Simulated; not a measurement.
**Ag(111) / 1 layer Ir(111) / Ag(111): resistance against film thickness**

How does the resistance across the layers grow with the film in Ag(111) / 1 layer Ir(111) / Ag(111)?

Main program and level: unnamed code; plane-wave DFT, PBE, PAW files; ballistic transport by layer matching (Landauer), zero bias.

Report form: the programs' logs are mostly left out.

### 1. The structure

The cell holds 9 atoms: 8 Ag and 1 Ir. Its edges and angles: a = 2.889 Å, b = 2.889 Å, c = 20.830 Å, α = 90.0°, β = 90.0°, γ = 120.0°. It derives from Ag and Ir. Regions: lead, 8 atoms (8 Ag); films, 1 atom (1 Ir). The structure is stacked along c, and the current runs across the ab planes.

### 2. With 1 layer

The film is laid into the lead at the lead's in-plane lattice, and the cell closes on the lead's own image. The mesh across the current, 28×28, is finer than the density's, because channels open and close sharply across the zone. Energies from -1 to 1 eV in steps of 0.036 eV cover the slope of the Fermi function at 300 K, so the program can form a conductance.

Input file input.yaml:

```yaml
crystal:
  lattice:
    - [2.8893797293, 0.0, 0.0]
    - [-1.4446898646, 2.5022762467, 0.0]
    - [0.0, 0.0, 20.8303466097]
  atoms:
    - { symbol: Ag, position: [0.0, 0.0, 0.0566281664] }
    - { symbol: Ag, position: [0.3333333333, 0.6666666667, 0.1698844993] }
    - { symbol: Ag, position: [0.6666666667, 0.3333333333, 0.2831408322] }
    - { symbol: Ag, position: [0.0, 0.0, 0.3963971651] }
    - { symbol: Ir, position: [0.3333333333, 0.6666666667, 0.5] }
    - { symbol: Ag, position: [0.6666666667, 0.3333333333, 0.6036028349] }
    - { symbol: Ag, position: [0.0, 0.0, 0.7168591678] }
    - { symbol: Ag, position: [0.3333333333, 0.6666666667, 0.8301155007] }
    - { symbol: Ag, position: [0.6666666667, 0.3333333333, 0.9433718336] }
kpoints:
  mp_grid: { grid: [15, 15, 2] }
hamiltonian:
  xc: pbe
scf:
  occupations: { method: fermi_dirac, width: 0.1 }
output:
  transmission: { leads: [[0, 1]], kmesh: [28, 28], e_range: [-1.0, 1.0], de: 0.036 }
  write_potential: true
  write_density: true
  volumetric_format: npy
  elf: true
```

Run with:

```console
$ dft run input.yaml --threads 4 --pin off --max-ram 8192MiB --backend cpu --events-out ev --progress --plain --runs-dir out
```

Elapsed: 73 s, on 4 threads of AMD EPYC 7R13 (Zen 3), shared host; peak memory 0.97 GiB.

Numbers from this step:

* free energy: -72658.7318 eV
* energy at zero smearing: -72658.6617 eV
* Fermi energy: 18.08 eV
* cell area: 7.230 Å²
* step of the lead's potential: 8.6 meV
* ballistic conductance of the lead: 8.44e14 S/m²
* estimated errors of the lead's conductance: 0, 3.5, 0.1 % (band edges, k-mesh, distance from neutral)
* lead conductance per cell: 0.7879 G₀
* conductance of the junction: 6.42e14 S/m²
* junction conductance per cell: 0.5990 G₀
* estimated errors of the junction's conductance: 0.4, 0, 4.1, 2.2, 3.9 % (energy step, band edges, k-mesh, leads' steps, distance from neutral)
* area resistance that the stack adds (contact term taken off, spin by spin): 0.3734 fΩ m²

Per spin. Transmission, zone mean against energy, zero at the Fermi level:

energy (eV), transmission, zone mean and a bar from the least value:
```
   -1.000      0.462 ##
   -0.964      0.473 ####
   -0.928      0.468 ###
   -0.856      0.461 ##
   -0.784      0.468 ###
   -0.712      0.454 #
   -0.676      0.450 
   -0.604      0.449 
   -0.532      0.451 
   -0.460      0.469 ####
   -0.424      0.480 #####
   -0.388      0.466 ###
   -0.316      0.495 ########
   -0.244      0.506 ##########
   -0.172      0.518 ############
   -0.100      0.545 #################
   -0.028      0.585 ########################
    0.008      0.615 ##############################
    0.044      0.615 ##############################
    0.080      0.606 ############################
    0.152      0.598 ###########################
    0.224      0.591 ##########################
    0.296      0.578 #######################
    0.368      0.579 #######################
    0.440      0.581 ########################
    0.512      0.580 ########################
    0.584      0.582 ########################
    0.656      0.580 ########################
    0.692      0.574 #######################
    0.764      0.572 ######################
    0.836      0.596 ##########################
    0.908      0.601 ###########################
    0.980      0.602 ############################
```

Per spin. Table of open channels, zone mean, lead by energy, zero at the Fermi level:

```
energy (eV)  open channels, zone mean, lead
     -1.000                           0.690
     -0.964                           0.690
     -0.892                           0.690
     -0.856                           0.690
     -0.784                           0.698
     -0.748                           0.698
     -0.676                           0.698
     -0.640                           0.698
     -0.568                           0.767
     -0.532                           0.782
     -0.460                           0.800
     -0.424                           0.800
     -0.352                           0.792
     -0.316                           0.792
     -0.244                           0.792
     -0.208                           0.792
     -0.136                           0.792
     -0.100                           0.792
     -0.028                           0.784
      0.008                           0.784
      0.080                           0.815
      0.116                           0.830
      0.188                           0.861
      0.224                           0.846
      0.296                           0.846
      0.332                           0.846
      0.404                           0.838
      0.440                           0.838
      0.512                           0.838
      0.548                           0.838
      0.620                           0.838
      0.656                           0.838
      0.728                           0.823
      0.764                           0.823
      0.836                           0.830
      0.872                           0.861
      0.944                           0.869
      0.980                           0.869
```

Transmission over k1 and k2. At 0.0080 eV from the Fermi level.

Ten even steps from '_' (0.000) to '@' (1.000), each cell a mean:
```
%%@@%%::##%%%%%%%%%%%%##--##@@@@--____________________::
--****++@@@@@@@@@@@@@@@@@@++%%**--______________________
::++**@@@@@@@@@@@@@@@@@@@@@@@@##**==::__________________
==##@@@@@@@@@@@@@@@@@@@@@@@@@@@@@@%%##==________________
==##@@@@@@@@@@%%@@@@@@@@@@@@%%@@@@@@@@%%++..____________
==##@@@@@@@@@@%%%%@@@@@@@@%%##%%@@@@@@@@%%**::__________
==##@@@@@@@@@@@@%%**%%@@@@%%**%%@@@@@@@@@@%%##--________
--##@@@@@@@@@@@@@@%%====::==--##@@@@@@@@@@@@@@##--______
::++@@@@@@@@@@@@@@@@--..____..--##@@@@@@@@@@@@@@##......
##**++@@@@@@@@@@%%@@--__________..##@@%%@@@@@@@@@@::##**
@@@@##%%@@@@@@%%##**==..__________::==**##%%@@@@@@##%%@@
%%##%%::@@@@@@@@%%%%%%++____________==%%%%%%@@@@@@@@==##
--::::..%%@@@@@@@@@@@@@@++::______..--@@@@@@@@@@@@@@@@==
::______==%%@@@@@@@@@@@@@@##----..--==%%@@@@@@@@@@@@@@##
==________==##@@@@@@@@@@@@%%++##%%@@##**%%@@@@@@@@@@@@##
==__________--##%%@@@@@@@@%%##%%@@@@@@%%##%%@@@@@@@@@@##
==____________::**%%@@@@@@@@%%%%@@@@@@@@@@%%@@@@@@@@@@##
==______________..++%%@@@@@@@@@@@@@@@@@@@@@@@@@@@@@@@@##
--__________________--**%%%%@@@@@@@@@@@@@@@@@@@@@@@@%%**
::______________________--++%%##@@@@@@@@@@@@@@@@@@**++==
##::____________________==@@@@**++%%%%%%%%%%%%%%%%::%%@@
@@##--__::----------::__==@@@@@@==::==++++++++++==..++@@
```
Columns: k1 (b1) from -0.5 to 0.464; rows upwards: k2 (b2) from -0.5 to 0.464.

Open channels over k1 and k2. At 0.0080 eV from the Fermi level.

Ten even steps from '_' (0.00) to '@' (1.00), each cell a mean:
```
@@@@@@@@@@@@@@@@@@@@@@@@@@@@@@@@@@____________________##
@@@@@@@@@@@@@@@@@@@@@@@@@@@@@@@@@@==____________________
@@@@@@@@@@@@@@@@@@@@@@@@@@@@@@@@@@@@**__________________
@@@@@@@@@@@@@@@@@@@@@@@@@@@@@@@@@@@@@@%%________________
@@@@@@@@@@@@@@@@@@@@@@@@@@@@@@@@@@@@@@@@@@::____________
@@@@@@@@@@@@@@@@@@@@@@@@@@@@@@@@@@@@@@@@@@@@++__________
@@@@@@@@@@@@@@@@@@@@@@@@@@@@@@@@@@@@@@@@@@@@@@##________
@@@@@@@@@@@@@@@@@@@@@@@@@@@@@@@@@@@@@@@@@@@@@@@@@@..____
@@@@@@@@@@@@@@@@@@@@@@@@******@@@@@@@@@@@@@@@@@@@@@@----
@@@@@@@@@@@@@@@@@@@@@@@@______==@@@@@@@@@@@@@@@@@@@@@@@@
@@@@@@@@@@@@@@@@@@@@@@@@________::@@@@@@@@@@@@@@@@@@@@@@
@@@@@@@@@@@@@@@@@@@@@@@@@@::______@@@@@@@@@@@@@@@@@@@@@@
@@++++@@@@@@@@@@@@@@@@@@@@@@======@@@@@@@@@@@@@@@@@@@@@@
@@____--@@@@@@@@@@@@@@@@@@@@@@@@@@@@@@@@@@@@@@@@@@@@@@@@
@@______..@@@@@@@@@@@@@@@@@@@@@@@@@@@@@@@@@@@@@@@@@@@@@@
@@__________##@@@@@@@@@@@@@@@@@@@@@@@@@@@@@@@@@@@@@@@@@@
@@____________++@@@@@@@@@@@@@@@@@@@@@@@@@@@@@@@@@@@@@@@@
@@______________::@@@@@@@@@@@@@@@@@@@@@@@@@@@@@@@@@@@@@@
@@__________________%%@@@@@@@@@@@@@@@@@@@@@@@@@@@@@@@@@@
@@____________________**@@@@@@@@@@@@@@@@@@@@@@@@@@@@@@@@
@@++____________________@@@@@@@@@@@@@@@@@@@@@@@@@@@@@@@@
@@@@####################@@@@@@@@@@@@@@@@@@@@@@@@@@@@@@@@
```
Columns: k1 (b1) from -0.5 to 0.464; rows upwards: k2 (b2) from -0.5 to 0.464.

ELF in the ca plane at fractional y = 0.667, with atoms of Ag and Ir within 0.2 Å of it. It is the smooth field of the valence electrons, not physical close to the nuclei.

Ten even steps from '0' (0.16) to '9' (0.80), each cell a mean:
```
31000000000123100023200122210023200013210000
31000000000123100023200122210023200013210000
10000122000011000011101123211011100001100002
00001465300000000000011367641100000000000025
00003798510000000000012575752100000000000148
00003798510000000000012574752100000000000148
00002566300000000000011477742100000000000036
10000132100011000001001233321001000001100002
```
Columns run along c (16.0 Å, from fractional 0.06 to 0.83 of the cell), rows up along a (2.9 Å). Atoms in or near the plane, at fractional coordinates: Ag at (0.17, 0.33), Ir at (0.50, 0.33), Ag at (0.83, 0.33).

Electrostatic potential energy in the ca plane at fractional y = 0.667, with atoms of Ag and Ir within 0.2 Å of it. With pseudopotentials it is smooth inside the atoms' cores, unlike the true potential.

Ten even steps from '0' (-32 eV) to '9' (21 eV), each cell a mean:
```
67999999999866799876689999999866789976689999
67999999999866799876689999999866789976689999
78999767899877899987899865689987899987789987
99997433689999999999998510158999999999999863
99985211479999999999998300027999999999999841
99985211479999999999998200027999999999999841
99997423589999999999998500058999999999999863
78998766899987899987899864689987899987889986
```
Columns run along c (16.0 Å, from fractional 0.06 to 0.83 of the cell; values clipped at the 3rd and 97th percentile), rows up along a (2.9 Å). Atoms in or near the plane, at fractional coordinates: Ag at (0.17, 0.33), Ir at (0.50, 0.33), Ag at (0.83, 0.33).

Valence density in the ca plane at fractional y = 0.667, with atoms of Ag and Ir within 0.2 Å of it. It is the smooth field of the valence electrons, not physical close to the nuclei.

Values in e/Å³, 5 rows by 16 columns, each cell a mean:
```
 1  0  0  0  1  1  1  1  0  0  0  1  0  1  0  0
 1  0  1  0  1  0  0  1  0  1  0  1  0  1  0  0
 0  1  9  1  0  0  0  0  2  6  1  0  0  0  0  4
 0  2 13  1  0  0  0  0  3  7  1  0  0  0  0  6
 0  0  2  0  0  0  0  0  1  2  0  0  0  0  0  1
```
Columns run along c (16.0 Å, from fractional 0.06 to 0.83 of the cell), rows up along a (2.9 Å). Atoms in or near the plane, at fractional coordinates: Ag at (0.17, 0.33), Ir at (0.50, 0.33), Ag at (0.83, 0.33).

The lead's potential steps by 8.6 meV from period to period, small in itself. The program estimates the junction's conductance to 4.1 % from the k-mesh, 3.9 % from the leads' distance from neutral and 2.2 % from their steps.

By hand: 1/G − 1/G_lead = 1/0.6420 − 1/0.8444 = 0.373 fΩ m² with G in 10¹⁵ S/m².

### 3. With 3 layers, k-mesh 15×15×1, film layers 3

The stack now holds 3 film layers; the k-mesh follows the cell, and the energies span -0.27 to 0.27 eV.

System of this step: Ag(111) / 3 layers Ir(111) / Ag(111). The cell holds 12 atoms: 9 Ag and 3 Ir. Its edges and angles: a = 2.889 Å, b = 2.889 Å, c = 27.104 Å, α = 90.0°, β = 90.0°, γ = 120.0°. It derives from Ag and Ir. Regions: lead, 9 atoms (9 Ag); films, 3 atoms (3 Ir). The structure is stacked along c, and the current runs across the ab planes.

Input file input.yaml:

```yaml
crystal:
  lattice:
    - [2.8893797293, 0.0, 0.0]
    - [-1.4446898646, 2.5022762467, 0.0]
    - [0.0, 0.0, 27.1035097796]
  atoms:
    - { symbol: Ag, position: [0.0, 0.0, 0.0435214607] }
    - { symbol: Ag, position: [0.3333333333, 0.6666666667, 0.130564382] }
    - { symbol: Ag, position: [0.6666666667, 0.3333333333, 0.2176073034] }
    - { symbol: Ag, position: [0.0, 0.0, 0.3046502247] }
    - { symbol: Ir, position: [0.3333333333, 0.6666666667, 0.38427397] }
    - { symbol: Ir, position: [0.6666666667, 0.3333333333, 0.4564785393] }
    - { symbol: Ir, position: [0.0, 0.0, 0.5286831086] }
    - { symbol: Ag, position: [0.3333333333, 0.6666666667, 0.6083068539] }
    - { symbol: Ag, position: [0.6666666667, 0.3333333333, 0.6953497753] }
    - { symbol: Ag, position: [0.0, 0.0, 0.7823926966] }
    - { symbol: Ag, position: [0.3333333333, 0.6666666667, 0.869435618] }
    - { symbol: Ag, position: [0.6666666667, 0.3333333333, 0.9564785393] }
kpoints:
  mp_grid: { grid: [15, 15, 1] }
hamiltonian:
  xc: pbe
scf:
  occupations: { method: fermi_dirac, width: 0.1 }
output:
  transmission:
    leads: [[0, 1]]
    kmesh: [28, 28]
    e_range: [-0.27, 0.27]
    de: 0.036
  write_potential: true
  write_density: true
  volumetric_format: npy
```

It took 44 s on 4 threads; peak memory 1.1 GiB.

Numbers from this step:

```
free energy                                                                : -104119.1850 eV
energy at zero smearing                                                    : -104119.0773 eV
Fermi energy                                                               : 19.16 eV
step of the lead's potential                                               : 6.4 meV
estimated errors of the lead's conductance                                 : 0, 3.6, 0 % (band edges, k-mesh, distance from neutral)
lead conductance per cell                                                  : 0.7873 G₀
conductance of the junction                                                : 6.25e14 S/m²
junction conductance per cell                                              : 0.5828 G₀
estimated errors of the junction's conductance                             : 0, 0, 6.9, 2.4, 1.6 % (energy step, band edges, k-mesh, leads' steps, distance from neutral)
area resistance that the stack adds (contact term taken off, spin by spin) : 0.4157 fΩ m²
```

Per spin. The transmission, zone mean by energy, zero at the Fermi level:

```
energy (eV)  transmission, zone mean
     -0.270                    0.551
     -0.234                    0.568
     -0.198                    0.581
     -0.162                    0.587
     -0.126                    0.588
     -0.090                    0.585
     -0.054                    0.609
     -0.018                    0.595
      0.018                    0.574
      0.054                    0.554
      0.090                    0.560
      0.126                    0.577
      0.162                    0.583
      0.198                    0.594
      0.234                    0.576
      0.270                    0.563
```

The conductance of the junction is 6.2e14 S/m², 2.7 % under the 6.4e14 S/m² of the last finished run, within the error estimates, leads' steps apart, of 4.1 and 6.9 %.

### 4. With 5 layers, k-mesh 15×15×1, film layers 5

The stack now holds 5 film layers; the k-mesh follows the cell, and the energies span -0.27 to 0.27 eV.

System of this step: Ag(111) / 5 layers Ir(111) / Ag(111). The cell holds 15 atoms: 10 Ag and 5 Ir. Cell: a = 2.889 Å, b = 2.889 Å, c = 33.377 Å, α = 90.0°, β = 90.0°, γ = 120.0°. It derives from Ag and Ir. Regions: lead, 10 atoms (10 Ag); films, 5 atoms (5 Ir). The structure is stacked along c, and the current runs across the ab planes.

input.yaml, the sections that differ from step 3:

```yaml
crystal:
  lattice:
    - [2.8893797293, 0.0, 0.0]
    - [-1.4446898646, 2.5022762467, 0.0]
    - [0.0, 0.0, 33.3766729495]
  atoms:
    - { symbol: Ag, position: [0.0, 0.0, 0.0353415793] }
    - { symbol: Ag, position: [0.3333333333, 0.6666666667, 0.106024738] }
    - { symbol: Ag, position: [0.6666666667, 0.3333333333, 0.1767078967] }
    - { symbol: Ag, position: [0.0, 0.0, 0.2473910553] }
    - { symbol: Ir, position: [0.3333333333, 0.6666666667, 0.312049476] }
    - { symbol: Ir, position: [0.6666666667, 0.3333333333, 0.3706831587] }
    - { symbol: Ir, position: [0.0, 0.0, 0.4293168413] }
    - { symbol: Ir, position: [0.3333333333, 0.6666666667, 0.487950524] }
    - { symbol: Ir, position: [0.6666666667, 0.3333333333, 0.5465842067] }
    - { symbol: Ag, position: [0.0, 0.0, 0.6112426273] }
    - { symbol: Ag, position: [0.3333333333, 0.6666666667, 0.681925786] }
    - { symbol: Ag, position: [0.6666666667, 0.3333333333, 0.7526089447] }
    - { symbol: Ag, position: [0.0, 0.0, 0.8232921033] }
    - { symbol: Ag, position: [0.3333333333, 0.6666666667, 0.893975262] }
    - { symbol: Ag, position: [0.6666666667, 0.3333333333, 0.9646584207] }
# kpoints, hamiltonian, scf, output: as in step 3
```

The job ended after 64 s (4 threads; peak memory 1.5 GiB).

Numbers from this step:

```yaml
free_energy: -135579.2386 eV
energy_at_zero_smearing: -135579.0791 eV
fermi_energy: 19.81 eV
step_of_the_lead_s_potential: 5.4 meV
estimated_errors_of_the_lead_s_conductance: 0, 3.6, 0.1 % (band edges, k-mesh, distance from neutral)
lead_conductance_per_cell: 0.7876 G₀
conductance_of_the_junction: 4.82e14 S/m²
junction_conductance_per_cell: 0.4493 G₀
estimated_errors_of_the_junction_s_conductance: 0.1, 0, 9.5, 4.6, 0.7 % (energy step, band edges, k-mesh, leads' steps, distance from neutral)
area_resistance_that_the_stack_adds_contact_term_taken_off_spin_by_spin: 0.8919 fΩ m²
```

Per spin. Table of transmission, zone mean by energy, zero at the Fermi level:

```
energy (eV)  transmission, zone mean
     -0.270                    0.429
     -0.234                    0.453
     -0.198                    0.464
     -0.162                    0.476
     -0.126                    0.476
     -0.090                    0.460
     -0.054                    0.459
     -0.018                    0.447
      0.018                    0.430
      0.054                    0.461
      0.090                    0.481
      0.126                    0.491
      0.162                    0.487
      0.198                    0.493
      0.234                    0.509
      0.270                    0.533
```

The conductance of the junction is 4.8e14 S/m², 23 % under the 6.2e14 S/m² of the last finished run.

[end of part 1 of 2]

[Logs are printed without paths, hosts, clocks, repeated set-up lines and the standing remarks that a program may print on its own settings, such as how far it seeks lower states.]

[Hosts, paths, dates, database ids (printed as entryN), source tags and the programs' standing remarks are cut or masked in the printed files.]
